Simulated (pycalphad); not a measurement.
CALPHAD calculation (pycalphad, COST 507 light-alloy database (1999)), 1 atm. These are 1990s assessments: newer ones move some temperatures and phases. Phase fractions are per mole of atoms. Diffusion is slow at the low end, where real alloys seldom reach equilibrium.

### Question
Give the equilibrium state of Ti-15.95W (wt.%) at 577 °C.

### Answer
hcp, fraction 0.938, with 0.23 W wt.%; bcc, fraction 0.062, with 92.0 W wt.%.

### Question
Give the equilibrium state of Ti-15.95W (wt.%) at 1777 °C.

### Answer
liquid, fraction 0.642, with 9.4 W wt.%; bcc, fraction 0.358, with 26.2 W wt.%.
